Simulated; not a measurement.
Run on CuI (F-43m, 2 atoms in the cell): relaxation of cell and atoms.

Method of the run: PBEsol, default PAW files made with PBE (plane waves).

The change in words: atoms on their sites; relax: default → cell and atoms. Reference geometry:
```xyz
2
Lattice="0.0000 3.0401 3.0401 3.0401 0.0000 3.0401 3.0401 3.0401 0.0000" Properties=species:S:1:pos:R:3 pbc="T T T"
Cu     0.0289     0.0289     0.0289
I      1.5201     1.5201     1.5201
```

Reference input (self-consistent single point, DFT, PBEsol, plane waves, default PAW files made with PBE): basis.ecutwfc = 420 eV; kpoints.mp_grid.grid = 7 7 7; hamiltonian.xc = pbesol; hamiltonian.pseudopotentials = {kind: paw} (the program's default PAW files); scf.occupations.method = fermi_dirac; scf.occupations.width = 0.05 eV. This run's input differs from it in these lines:

```diff
@@ -6,3 +6,3 @@
   atoms:
-    - { symbol: Cu, position: [0.004748, 0.004748, 0.004748] }
+    - { symbol: Cu, position: [0.000000, 0.000000, 0.000000] }
     - { symbol: I, position: [0.250000, 0.250000, 0.250000] }
@@ -17,2 +17,4 @@
   occupations: { method: fermi_dirac, width: 0.05 }
+relax:
+  cell: {}
 output:
```

Output (repeated stretches shortened):

```
   [... SCF lines of the steps left out ...]
relax step   1: F+E_penalty+E_count = -14021.25175854 eV  Δ(F+E_penalty+E_count) = +0.000e0 eV  max|allowed force component| = 5.320e-17 eV/Å  Δτ_max = 0.0000 Å  P = -2.884 GPa  Ω = 56.196 Å³  (6 SCF iters, dr2 threshold 1.00e-7 eV, accepted)
relax step   2: F+E_penalty+E_count = -14021.28988071 eV  Δ(F+E_penalty+E_count) = -3.812e-2 eV  max|allowed force component| = 1.388e-17 eV/Å  Δτ_max = 0.0000 Å  P = +0.024 GPa  Ω = 52.353 Å³  energy of the carried Pulay correction = +1.131e-3 eV  [...]
relax step   3: F+E_penalty+E_count = -14021.28866914 eV  Δ(F+E_penalty+E_count) = +1.212e-3 eV  max|allowed force component| = 1.366e-17 eV/Å  Δτ_max = 0.0000 Å  P = +0.031 GPa  Ω = 52.353 Å³  stress off target by 3.11e-2 GPa  SCF on the basis [...]
basis re-selected at this cell: Δ(F+E_penalty+E_count) = +1.212e-3 eV, ΔP = +0.007 GPa vs the last step
the relaxation is at rest under the 24 symmetry operations that the run kept from its start: a minimum is not shown …
Free energy (F): -14021.288669 eV
Internal energy: -14021.288669 eV  (E = F + TS)
E sigma→0 (E₀):  -14021.288669 eV
Entropy (-TS):   -0.000000 eV (-0.000 meV/atom)
Fermi energy:    9.555107 eV
--- Forces (eV/Å), atoms counted from 1 ---
  atom   1  Cu     0.00000000     0.00000000    -0.00000000
   [... lines left out ...]
  cell:  # Å, volume = 52.3534 Å³
    - [-2.6495934571057068e-33, 2.9691913578903195, 2.9691913578903195]
    - [2.9691913578903195, 3.566760423026913e-33, 2.9691913578903195]
    - [2.9691913578903195, 2.9691913578903195, 2.343871135131972e-33]
  atoms:
    - { symbol: Cu, position: [-2.5340141532170363e-34, 4.012189075926974e-34, 3.5898533837241347e-34] }
    - { symbol: I, position: [0.25, 0.25, 0.25] }
```

The run converged. 

Summary of the result:
- Free energy E − TS (on the zero of these files): -14021.2887 eV
- Gap on the k-point mesh: 1.17 eV
- Pressure: 0.03 GPa
- Final cell: a = 4.1991 Å, b = 4.1991 Å, c = 4.1991 Å, α = 60.00°, β = 60.00°, γ = 60.00°
- Final volume per atom: 26.18 Å³
- Relaxation steps: 3

The starting cell has typed, rounded lattice constants, without a prior relaxation at this level. Its lattice was rescaled by up to half a per cent. Spin-orbit coupling is off. The relaxation keeps the symmetry of its start, so its end need not be a minimum. The program's pressure includes its estimate of the finite-basis (Pulay) stress.

Keys are those of the program.
